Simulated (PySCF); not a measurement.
Gas-phase reaction: GeH2 + H2 + SiH2 → H3SiGeH3

Computed with PySCF (xtb for GFN2) and rigid-rotor harmonic-oscillator thermochemistry at 1 bar. † marks an energy on the PBE0/def2-TZVP geometry and frequencies; other levels use their own. MP2 freezes the core. 6-31G* has spherical d functions here. All species are closed-shell singlets. B3LYP is the form with VWN-RPA correlation. Ge: all electrons, no relativistic terms. GeH2: computed as isolated molecules; such fragments, hydroxides, amides, oligomers or adducts are transient or little studied in the gas. MP2 isn't extrapolated to the basis-set limit.

PBE/def2-TZVP† gives ΔH°(298 K) = -414 kJ.

### Question
What do MP2/def2-SVP†, GFN2-xTB, B3LYP/6-31G* give?

### Answer
MP2/def2-SVP†: -432 kJ; GFN2-xTB: -322 kJ; B3LYP/6-31G*: -382 kJ. For scale, ΔH°(298 K) is -414 kJ at this level, -402 kJ at ωB97M-V/def2-TZVP†, and runs from -486 to -322 kJ over the 20 levels computed.
